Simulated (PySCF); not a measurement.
Gas-phase reaction: Ge₃H₈ + 3 Cl₂ → 3 GeH₂Cl₂ + H₂

Computed with PySCF and rigid-rotor harmonic-oscillator thermochemistry at 1 bar. † marks an energy on the PBE0/def2-TZVP geometry and frequencies; other levels use their own. MP2 freezes the core. 6-31G* has spherical d functions here. All species are closed-shell singlets. B3LYP is the form with VWN-RPA correlation. Ge: all electrons, no relativistic terms. MP2 isn't extrapolated to the basis-set limit; its ΔH°(298 K) is -946.8 kJ in def2-SVP and -916.3 kJ in def2-TZVPP. The harmonic model lacks anharmonicity and excited electronic states, which grow with temperature; levels with a mode under 35 cm⁻¹ are left out. Internal rotation in Ge₃H₈ is treated as a harmonic vibration of one conformer, which makes the entropy rough.

```csv
level,"ΔE electronic, kJ","ΔH°(298 K), kJ","ΔS°(298 K), J/K","ΔG°(600 K), kJ"
B3LYP/6-31G*,-861,-860,-24,-846
B3LYP/def2-TZVP†,-829,-829,-22,-816
BLYP/def2-TZVP†,-793,-793,-22,-780
HF/6-31G*,-957,-955,-22,-942
HF/def2-TZVP†,-948,-948,-22,-935
MP2/def2-SVP†,-947,-947,-22,-934
PBE/def2-TZVP†,-796,-796,-22,-784
PBE0/def2-QZVP†,-831,-831,-22,-818
PBE0/def2-SVP†,-886,-886,-22,-873
r2SCAN/def2-TZVP†,-868,-868,-22,-855
ωB97X-V/def2-TZVP†,-867,-867,-22,-854
```
ΔH° is lowest at HF/6-31G* and highest at BLYP/def2-TZVP†. No reference value is set beside these.
